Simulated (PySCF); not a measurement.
Gas-phase reaction: 2 AlCH₃ + C₄H₁₀ (isobutane) ⇌ 2 Al + 2 C₃H₈

Energies from PySCF (xtb for GFN2), thermal terms from the rigid-rotor harmonic-oscillator model, ideal gas at 1 bar. † marks an energy on the PBE0/def2-TZVP geometry and frequencies; other levels use their own. MP2 freezes the core. 6-31G* has spherical d functions here. Open shells (unrestricted): Al (multiplicity 2, electronic degeneracy 6); the rest are closed-shell singlets. GFN2 has no spin-polarisation term. Spin-orbit splitting is ignored; it lowers the true energy and changes the entropy of Al. B3LYP is the form with VWN-RPA correlation. AlCH₃: computed as isolated molecules; such fragments, hydroxides, amides, oligomers or adducts are transient or little studied in the gas. MP2 isn't extrapolated to the basis-set limit; its ΔH°(298 K) is 200.3 kJ in def2-SVP and 224.5 kJ in def2-TZVPP. The harmonic model lacks anharmonicity and excited electronic states, which grow with temperature; levels with a mode under 35 cm⁻¹ are left out. Internal rotation in C₄H₁₀ (isobutane), C₃H₈ is treated as a harmonic vibration of one conformer, which makes the entropy rough.

| level | ΔE electronic, kJ | ΔH°(298 K), kJ | ΔS°(298 K), J/K | ΔG°(1200 K), kJ |
|---|---|---|---|---|
| B3LYP/def2-TZVP† | 187 | 209 | 93 | 104 |
| BLYP/def2-TZVP† | 187 | 210 | 93 | 105 |
| GFN2-xTB | 369 | 395 | 88 | 297 |
| HF/6-31G* | 79 | 102 | 97 | -8 |
| MP2/def2-SVP† | 178 | 200 | 93 | 95 |
| MP2/def2-TZVPP† | 202 | 224 | 93 | 120 |
| PBE/def2-TZVP† | 193 | 216 | 93 | 111 |
| ωB97X-V/def2-TZVP† | 203 | 226 | 93 | 121 |
ΔH° is lowest at HF/6-31G* and highest at GFN2-xTB. No reference value is set beside these.
